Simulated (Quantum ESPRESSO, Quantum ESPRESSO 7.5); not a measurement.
# ZnS/Si(110) interfaces: a series in the in-plane cubic lattice constant

Aim: how the results for ZnS/Si(110) interfaces change with the in-plane cubic lattice constant.

Method: plane-wave DFT, LDA, GBRV ultrasoft pseudopotentials, in Quantum ESPRESSO 7.5.

### Step 1. Set-up

Symmetry: Imm2, No. 44, orthorhombic system. Conventional cell: a = 3.756 Å, b = 3.809 Å, c = 5.312 Å, α = 90.00°, β = 90.00°, γ = 90.00°. Nearest to Zn lie 4 S at 2.30 to 2.32 Å. Nearest to S lie 4 Zn at 2.30 to 2.32 Å. Farther neighbours and most contacts between anions are not listed.

Structure file:

```cif
data_structure
_symmetry_space_group_name_H-M 'Imm2'
_symmetry_Int_Tables_number 44
_cell_length_a 3.7562
_cell_length_b 3.8087
_cell_length_c 5.3120
_cell_angle_alpha 90.000
_cell_angle_beta 90.000
_cell_angle_gamma 90.000
_cell_volume 75.99
loop_
_atom_site_label
_atom_site_type_symbol
_atom_site_symmetry_multiplicity
_atom_site_Wyckoff_symbol
_atom_site_fract_x
_atom_site_fract_y
_atom_site_fract_z
_atom_site_occupancy
Zn1 Zn 2 a 0.00000 0.00000 0.00000 1
S1 S 2 b 0.50000 0.00000 0.75000 1
```

Set-up: Each bulk cell keeps the common in-plane lattice and relaxes along the normal and in its atoms; the superlattice is stacked from these relaxed cells and held, so that both halves are the crystals whose edges are computed. Edges are hung on the mean electrostatic potential over one period in the middle of each half. Fermi-Dirac smearing of 0.002 Ry; edges are taken by band count, which loses its meaning where this level closes a crystal's gap.

Members 5.34, 5.355, 5.369 and 5.383 took the same steps and show in the table alone.

### Step 2. Relaxing cell and ions, 5.312 Å

What the set-up leaves free in this member is relaxed.

The input, m0.first.relax.in:

```
&control
  prefix = 'm0.first.relax'
  outdir = './out'
  pseudo_dir = './pseudo'
  nstep = 70
  forc_conv_thr = 0.0004
  calculation = 'vc-relax'
/
&system
  ibrav = 0
  nat = 4
  ntyp = 2
  ecutwfc = 48
  ecutrho = 240
  occupations = 'smearing'
  smearing = 'fd'
  degauss = 0.002
/
&electrons
  conv_thr = 1e-09
  mixing_beta = 0.4
  electron_maxstep = 120
/
&ions
/
&cell
  cell_dofree = 'z'
  press_conv_thr = 0.4
/
ATOMIC_SPECIES
  Zn  65.3800  zn_lda_v1.uspp.F.UPF
  S   32.0600  s_lda_v1.4.uspp.F.UPF
CELL_PARAMETERS angstrom
  5.31200000000000 0.00000000000000 0.00000000000000
  0.00000000000000 3.75615122166294 0.00000000000000
  0.00000000000000 0.00000000000000 3.80873733876622
ATOMIC_POSITIONS crystal
  Zn  0.000000000000 0.000000000000 0.000000000000
  S   0.250000000000 0.500000000000 0.000000000000
  Zn  0.500000000000 0.500000000000 0.500000000000
  S   0.750000000000 0.000000000000 0.500000000000
K_POINTS automatic
  3 4 4 0 0 0
```

Started as:

```bash
> OMP_NUM_THREADS=1 mpirun -n 4 pw.x -nk 2 -in m0.first.relax.in > m0.first.relax.out
```

Output:

```text
Program PWSCF v.7.5 starts
[citation notice left out]

     Parallel version (MPI & OpenMP), running on       4 processor cores
     Number of MPI processes:                 4
     Threads/MPI process:                     1

     MPI processes distributed on     1 nodes
[...]
Current dimensions of program PWSCF are:
     Max number of different atomic species (ntypx) = 10
     Max number of k-points (npk) =  40000
     Max angular momentum in pseudopotentials (lmaxx) =  4
     Found identity + ( -0.5000 -0.5000  0.5000) symmetry
     This is a supercell, fractional translations are disabled
     Message from routine setup:
     using ibrav=0 with symmetry is DISCOURAGED, use correct ibrav instead

     K-points division:     npool     =       2
     R & G space division:  proc/nbgrp/npool/nimage =       2
     Subspace diagonalization in iterative solution of the eigenvalue problem:
     a serial algorithm will be used

     Parallelization info
     --------------------
     sticks:   dense  smooth     PW     G-vecs:    dense   smooth      PW
     Min         683     545    162                16136    11518    1898
     Max         684     546    163                16137    11519    1899
     Sum        1367    1091    325                32273    23037    3797

     Using Slab Decomposition

     bravais-lattice index     =            0
     lattice parameter (alat)  =      10.0382  a.u.
     unit-cell volume          =     512.8363 (a.u.)^3
     number of atoms/cell      =            4
     number of atomic types    =            2
     number of electrons       =        52.00
     number of Kohn-Sham states=           31
     kinetic-energy cutoff     =      48.0000  Ry
     charge density cutoff     =     240.0000  Ry
     scf convergence threshold =      1.0E-09
     mixing beta               =       0.4000
     number of iterations used =            8  plain     mixing
     energy convergence thresh.=      1.0E-04
     force convergence thresh. =      4.0E-04
     press convergence thresh. =      4.0E-01
     Exchange-correlation=  SLA  PZ   NOGX NOGC
                           (   1   1   0   0   0   0   0)
     nstep                     =           70

     celldm(1)=  10.038225  celldm(2)=   0.000000  celldm(3)=   0.000000
     celldm(4)=   0.000000  celldm(5)=   0.000000  celldm(6)=   0.000000

     crystal axes: (cart. coord. in units of alat)
               a(1) = (   1.000000   0.000000   0.000000 )
               a(2) = (   0.000000   0.707107   0.000000 )
               a(3) = (   0.000000   0.000000   0.717006 )

     reciprocal axes: (cart. coord. in units 2 pi/alat)
               b(1) = (  1.000000  0.000000  0.000000 )
               b(2) = (  0.000000  1.414214  0.000000 )
               b(3) = (  0.000000  0.000000  1.394688 )

     PseudoPot. # 1 for Zn read from file:
     ./pseudo/zn_lda_v1.uspp.F.UPF
     Pseudo is Ultrasoft, Zval = 20.0
     Generated by new atomic code, or converted to UPF format
     Using radial grid of  943 points,  6 beta functions with:
                l(1) =   0
                l(2) =   0
                l(3) =   1
                l(4) =   1
                l(5) =   2
                l(6) =   2
     Q(r) pseudized with  8 coefficients,  rinner =    1.100   1.100   1.100
                                                       1.100   1.100

     PseudoPot. # 2 for S  read from file:
     ./pseudo/s_lda_v1.4.uspp.F.UPF
     Pseudo is Ultrasoft + core correction, Zval =  6.0
     Generated by new atomic code, or converted to UPF format
     Using radial grid of  907 points,  6 beta functions with:
                l(1) =   0
                l(2) =   0
                l(3) =   1
                l(4) =   1
                l(5) =   2
                l(6) =   2
     Q(r) pseudized with  8 coefficients,  rinner =    1.300   1.300   1.300
                                                       1.300   1.300

     atomic species   valence    mass     pseudopotential
     Zn               20.00    65.38000     Zn( 1.00)
     S                 6.00    32.06000     S ( 1.00)

      4 Sym. Ops. (no inversion) found

   Cartesian axes

     site n.     atom                  positions (alat units)
         1        Zn     tau(   1) = (   0.0000000   0.0000000   0.0000000  )
         2        S      tau(   2) = (   0.2500000   0.3535534   0.0000000  )
         3        Zn     tau(   3) = (   0.5000000   0.3535534   0.3585031  )
         4        S      tau(   4) = (   0.7500000   0.0000000   0.3585031  )

     number of k points=    18  Fermi-Dirac smearing, width (Ry)=  0.0020
                       cart. coord. in units 2pi/alat
        k(    1) = (   0.0000000   0.0000000   0.0000000), wk =   0.0416667
        k(    2) = (   0.0000000   0.0000000   0.3486720), wk =   0.0833333
        k(    3) = (   0.0000000   0.0000000  -0.6973440), wk =   0.0416667
        k(    4) = (   0.0000000   0.3535534   0.0000000), wk =   0.0833333
        k(    5) = (   0.0000000   0.3535534   0.3486720), wk =   0.1666667
        k(    6) = (   0.0000000   0.3535534  -0.6973440), wk =   0.0833333
        k(    7) = (   0.0000000  -0.7071068   0.0000000), wk =   0.0416667
        k(    8) = (   0.0000000  -0.7071068   0.3486720), wk =   0.0833333
        k(    9) = (   0.0000000  -0.7071068  -0.6973440), wk =   0.0416667
        k(   10) = (   0.3333333   0.0000000   0.0000000), wk =   0.0833333
[...]
k(   18) = (   0.3333333  -0.7071068  -0.6973440), wk =   0.0833333

     Dense  grid:    32273 G-vectors     FFT dimensions: (  50,  36,  36)

     Smooth grid:    23037 G-vectors     FFT dimensions: (  45,  32,  32)

     Estimated max dynamical RAM per process >      47.57 MB

     Estimated total dynamical RAM >     182.39 MB

     Initial potential from superposition of free atoms

     starting charge      51.9997, renormalised to      52.0000
     Starting wfcs are   34 randomized atomic wfcs

     total cpu time spent up to now is        0.8 secs

     per-process dynamical memory:    42.7 Mb

     Self-consistent Calculation

     iteration #  1     ecut=    48.00 Ry     beta= 0.40
     Davidson diagonalization with overlap
     ethr =  1.00E-02,  avg # of iterations =  4.6

     Threshold (ethr) on eigenvalues was too large:
     Diagonalizing with lowered threshold

     Davidson diagonalization with overlap
     ethr =  3.77E-04,  avg # of iterations =  2.7

     total cpu time spent up to now is        2.0 secs

     total energy              =    -970.85869026 Ry
     estimated scf accuracy    <       0.19828063 Ry

[...]
Forces acting on atoms (cartesian axes, Ry/au):

     atom    1 type  1   force =     0.00063528    0.00000000    0.00000000
     atom    2 type  2   force =    -0.00063486    0.00000000    0.00000000
     atom    3 type  1   force =     0.00063427    0.00000000    0.00000000
     atom    4 type  2   force =    -0.00063469    0.00000000    0.00000000

     Total force =     0.001270     Total SCF correction =     0.000013

     Computing stress (Cartesian axis) and pressure

          total   stress  (Ry/bohr**3)                   (kbar)     P=      -10.90
  -0.00008802   0.00000000   0.00000000          -12.95        0.00        0.00
   0.00000000  -0.00006101   0.00000000            0.00       -8.97        0.00
   0.00000000   0.00000000  -0.00007318            0.00        0.00      -10.77

     Energy error            =      3.1E-04 Ry
     Gradient error          =      6.4E-04 Ry/Bohr
     Cell gradient error     =      1.1E+01 kbar

     number of scf cycles    =   3
     number of bfgs steps    =   2

     enthalpy           old  =    -970.9006468005 Ry
     enthalpy           new  =    -970.9009574540 Ry

     CASE: enthalpy          _new < enthalpy          _old

     new trust radius        =       0.0269472524 bohr
     new conv_thr            =            1.6E-11 Ry

     new unit-cell volume =    504.31526 a.u.^3 (    74.73181 Ang^3 )
     density =      4.33023 g/cm^3

CELL_PARAMETERS (angstrom)
   5.312000000   0.000000000   0.000000000
   0.000000000   3.756151222   0.000000000
   0.000000000   0.000000000   3.745453214

ATOMIC_POSITIONS (crystal)
Zn              -0.0004987719        0.0000000000        0.0000000000
S                0.2504987708        0.5000000000        0.0000000000
Zn               0.4995012807        0.5000000000        0.5000000000
S                0.7504987204        0.0000000000        0.5000000000

[...]
NEW-OLD atomic charge density approx. for the potential
     New effective cutoffs (rho, wfc):  247.34   49.51

     total cpu time spent up to now is       24.1 secs

     per-process dynamical memory:    54.9 Mb

[...]
!    total energy              =    -970.90107052 Ry
[...]
Total force =     0.004206     Total SCF correction =     0.000013
[...]
number of bfgs steps    =   3
[...]
new trust radius        =       0.0024935822 bohr
[...]
!    total energy              =    -970.90108535 Ry
[...]
Total force =     0.003378     Total SCF correction =     0.000009
[...]
number of bfgs steps    =   4
[...]
new trust radius        =       0.0027437022 bohr
[...]
!    total energy              =    -970.90109985 Ry
[...]
Total force =     0.002135     Total SCF correction =     0.000008
[...]
number of bfgs steps    =   5
[...]
new trust radius        =       0.0041155532 bohr
[...]
!    total energy              =    -970.90111044 Ry
[...]
Total force =     0.000248     Total SCF correction =     0.000011
[...]
Self-consistent Calculation

     iteration #  1     ecut=    48.00 Ry     beta= 0.40
     Davidson diagonalization with overlap
     c_bands:  1 eigenvalues not converged
     c_bands:  1 eigenvalues not converged
     c_bands:  1 eigenvalues not converged
     c_bands:  1 eigenvalues not converged
     c_bands:  1 eigenvalues not converged
     c_bands:  1 eigenvalues not converged
     ethr =  1.00E-06,  avg # of iterations = 19.5

     total cpu time spent up to now is       53.4 secs

     total energy              =    -970.85825645 Ry
     estimated scf accuracy    <       0.20491519 Ry

[...]
iteration # 13     ecut=    48.00 Ry     beta= 0.40
[...]
End of self-consistent calculation

          k = 0.0000 0.0000 0.0000 (  2827 PWs)   bands (ev):

  -117.0199-117.0199 -71.6535 -71.6531 -71.6520 -71.6520 -71.6520 -71.6519
    -6.2498  -4.8275   0.4865   0.5637   0.5645   0.5670   0.9452   0.9480
     1.1156   1.1185   1.2049   1.3553   2.3805   4.8089   4.8605   7.2825
     7.2836   7.3079   9.3850  10.3493  11.1652  13.4220  13.4539

          k = 0.0000 0.0000 0.3552 (  2814 PWs)   bands (ev):

  -117.0199-117.0199 -71.6533 -71.6531 -71.6522 -71.6520 -71.6519 -71.6519
    -5.9114  -4.8510   0.5603   0.6170   0.6283   0.6353   0.8798   0.9966
     1.0989   1.1298   1.1566   1.5193   2.2870   3.8415   5.1742   5.2698
     6.3200   7.0585  11.0186  11.1244  13.1818  13.2596  13.9057

          k = 0.0000 0.0000-0.7103 (  2816 PWs)   bands (ev):

  -117.0199-117.0199 -71.6531 -71.6531 -71.6522 -71.6522 -71.6519 -71.6519
    -5.2140  -5.2140   0.6923   0.6923   0.7405   0.7405   0.8352   0.8352
     1.0978   1.0978   1.1893   1.1893   3.0607   3.0607   4.4891   4.4891
     6.2746   6.2746  12.0611  12.0611  13.8277  13.8278  14.4300

          k = 0.0000 0.3536 0.0000 (  2816 PWs)   bands (ev):

  -117.0199-117.0199 -71.6533 -71.6531 -71.6521 -71.6521 -71.6520 -71.6519
    -5.9154  -4.8561   0.5596   0.6191   0.6297   0.6340   0.8782   0.9952
     1.1000   1.1290   1.1578   1.5147   2.2839   3.8197   5.1585   5.3147
     6.3048   7.0841  11.0519  11.1929  13.1758  13.1866  13.9573

          k = 0.0000 0.3536 0.3552 (  2833 PWs)   bands (ev):

  -117.0199-117.0199 -71.6533 -71.6531 -71.6522 -71.6521 -71.6521 -71.6519
    -5.6100  -4.8184   0.4885   0.6930   0.7250   0.7277   0.8764   1.0419
     1.0686   1.0725   1.1600   1.5850   2.3250   4.1954   4.2917   4.5782
     5.9003   5.9065  11.4827  11.8349  12.7971  13.4259  15.0683

          k = 0.0000 0.3536-0.7103 (  2838 PWs)   bands (ev):

  -117.0199-117.0199 -71.6532 -71.6532 -71.6522 -71.6522 -71.6521 -71.6521
    -5.0282  -5.0282   0.5820   0.5820   0.8192   0.8192   0.9020   0.9020
     1.1692   1.1692   1.2279   1.2279   2.9326   2.9326   4.6562   4.6562
     5.1540   5.1540  11.6072  11.6072  12.1893  12.1893  15.1714

[...]
the Fermi energy is     8.0403 ev

!    total energy              =    -970.90087042 Ry
     estimated scf accuracy    <          1.1E-12 Ry
     smearing contrib. (-TS)   =      -0.00000000 Ry
     internal energy E=F+TS    =    -970.90087042 Ry

     The total energy is F=E-TS. E is the sum of the following terms:
     one-electron contribution =    -895.47325345 Ry
     hartree contribution      =     461.91742097 Ry
     xc contribution           =    -100.05490256 Ry
     ewald contribution        =    -437.29013538 Ry

     convergence has been achieved in  13 iterations

     Forces acting on atoms (cartesian axes, Ry/au):

     atom    1 type  1   force =     0.00012174    0.00000000    0.00000000
     atom    2 type  2   force =    -0.00012163    0.00000000    0.00000000
     atom    3 type  1   force =     0.00012157    0.00000000    0.00000000
     atom    4 type  2   force =    -0.00012167    0.00000000    0.00000000

     Total force =     0.000243     Total SCF correction =     0.000000

     Computing stress (Cartesian axis) and pressure

          total   stress  (Ry/bohr**3)                   (kbar)     P=       -4.43
  -0.00005203   0.00000000   0.00000000           -7.65        0.00        0.00
   0.00000000  -0.00003636   0.00000000            0.00       -5.35        0.00
   0.00000000   0.00000000  -0.00000188            0.00        0.00       -0.28

[...]
=------------------------------------------------------------------------------=
   JOB DONE.
=------------------------------------------------------------------------------=
```

Wall time 63 s (4 MPI ranks of Arm Neoverse V1, shared host); peak memory 0.34 GiB; 4.2 min of CPU time.

Relaxation path:

| step | energy less that of the first step (eV) | largest force (eV/Å) | volume (Å³) |
| --- | --- | --- | --- |
| 1 | 0.0000 | 0.0826 | 75.99 |
| 2 | -0.0065 | 0.0333 | 75.61 |
| 3 | -0.0107 | 0.0163 | 75.18 |
| 4 | -0.0123 | 0.0541 | 74.73 |
| 5 | -0.0125 | 0.0434 | 74.69 |
| 6 | -0.0127 | 0.0274 | 74.65 |
| 7 | -0.0128 | 0.0032 | 74.60 |
| 8 | -0.0096 | 0.0031 | 74.60 |

| cell as run | before | after | change |
| --- | --- | --- | --- |
| a (Å) | 5.312 | 5.312 | +0.0 % |
| b (Å) | 3.756 | 3.756 | +0.0 % |
| c (Å) | 3.809 | 3.739 | -1.8 % |
| volume (Å³/atom) | 19.00 | 18.65 | -1.8 % |

The relaxed structure:

```cif
data_structure
_symmetry_space_group_name_H-M 'P 1'
_symmetry_Int_Tables_number 1
_cell_length_a 5.3120
_cell_length_b 3.7562
_cell_length_c 3.7390
_cell_angle_alpha 90.000
_cell_angle_beta 90.000
_cell_angle_gamma 90.000
_cell_volume 74.60
loop_
_atom_site_label
_atom_site_type_symbol
_atom_site_fract_x
_atom_site_fract_y
_atom_site_fract_z
_atom_site_occupancy
Zn1 Zn 0.00039 0.00000 0.00000 1
S2 S 0.24961 0.50000 0.00000 1
Zn3 Zn 0.50039 0.50000 0.50000 1
S4 S 0.74961 0.00000 0.50000 1
```

 The last row is no step: it is a fresh SCF in the final cell with a new plane-wave basis, +3 meV from the row before.

Read from the output:

* free energy: -13209.7793 eV
* Fermi energy: 8.040 eV

[end of part 1 of 11]

[Logs are printed without paths, hosts, clocks, repeated set-up lines and the standing remarks that a program may print on its own settings, such as how far it seeks lower states.]

[Hosts, paths, dates, database ids (printed as entryN), source tags and the programs' standing remarks are cut or masked in the printed files.]

[Maps of the electrostatic potential energy from the unnamed code leave out the sawtooth potential of an applied field or a dipole correction, so their vacuum need not be flat; planar profiles and work functions include it.]
